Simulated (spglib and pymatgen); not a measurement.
Film: KTmO2, R-3m, hexagonal axes (No. 166), a = b = 3.3852 Å, c = 18.5261 Å, α = β = 90.00°, γ = 120.00°.

Substrate: GaN, P6₃mc (No. 186), a = b = 3.1889 Å, c = 5.1924 Å, α = β = 90.00°, γ = 120.00°; face (001).

**Question.** Find a small coincidence cell for low-index faces of KTmO2 on GaN (001), and its misfit.

**Answer.** One answer among several that fit: lattice matching after Zur and McGill, cells up to 250 Å², about 3 % in length and 1 % in angle, strain as put on the film; geometry alone, chemistry at the interface ignored.

```csv
film face,film meshes,substrate meshes,area (Å²),side 1 (Å),side 2 (Å),angle (°),strain 1 (%),strain 2 (%)
(001),12,13,114.5,11.50,11.50,60.0,-2.0,-2.0
(100),none,–,–,–,–,–,–,–
(110),6,24,211.4,14.61,14.61,81.8,-0.0,-2.6
(012),5,12,105.7,6.38,16.57,90.0,-1.5,-2.1
```

GaN: The structure is the DFT-relaxed one (GGA, GGA+U or r2SCAN) of Materials Project entry mp-804.

Structure: Materials Project mp-753774, relaxed with DFT. Analysis: spglib and pymatgen, 0.01 Å.
